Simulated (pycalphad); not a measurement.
CALPHAD calculation (pycalphad, COST 507 light-alloy database (1999)), 1 atm. The database dates from 1999; later assessments differ in places, in temperatures and in the compounds included. Phase fractions are per mole of atoms. Kinetics are ignored, which matters at the lower temperatures.

### Question
Give the equilibrium state of Mg-12.04Al (at.%) at 102 °C.

### Answer
HCP_A3, fraction 0.726, with 0.97 Al at.%; ALMG_GAMMA, fraction 0.274, with 41.4 Al at.%.

### Question
Give the equilibrium state of Mg-12.04Al (at.%) at 577 °C.

### Answer
LIQUID, fraction 0.935, with 12.6 Al at.%; HCP_A3, fraction 0.065, with 3.6 Al at.%.

Database names, with the compositions (at.%) that they take in these runs: ALMG_GAMMA: Mg 59 Al 40. HCP_A3 is hcp.
